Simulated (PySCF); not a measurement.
Gas-phase reaction: 6 SiH₄ + Si₃O₃ ⇌ (H₂SiO)₃ + 6 SiH₃

Energies from PySCF (xtb for GFN2), thermal terms from the rigid-rotor harmonic-oscillator model, ideal gas at 1 bar. † marks an energy on the PBE0/def2-TZVP geometry and frequencies; other levels use their own. 6-31G* has spherical d functions here. Open shells (unrestricted): SiH₃ (multiplicity 2); the rest are closed-shell singlets. GFN2 has no spin-polarisation term. B3LYP is the form with VWN-RPA correlation. Si₃O₃, (H₂SiO)₃: computed as isolated molecules; such fragments, hydroxides, amides, oligomers or adducts are transient or little studied in the gas.

r2SCAN/def2-TZVP† gives ΔH°(298 K) = 434 kJ.

Q: What do B3LYP/6-31G*, GFN2-xTB, HF/def2-TZVP† give?

A: B3LYP/6-31G*: 564 kJ; GFN2-xTB: 583 kJ; HF/def2-TZVP†: 299 kJ. For scale, ΔH°(298 K) is 434 kJ at this level, 611 kJ at ωB97M-V/def2-TZVP†, and runs from 299 to 611 kJ over the 18 levels computed.
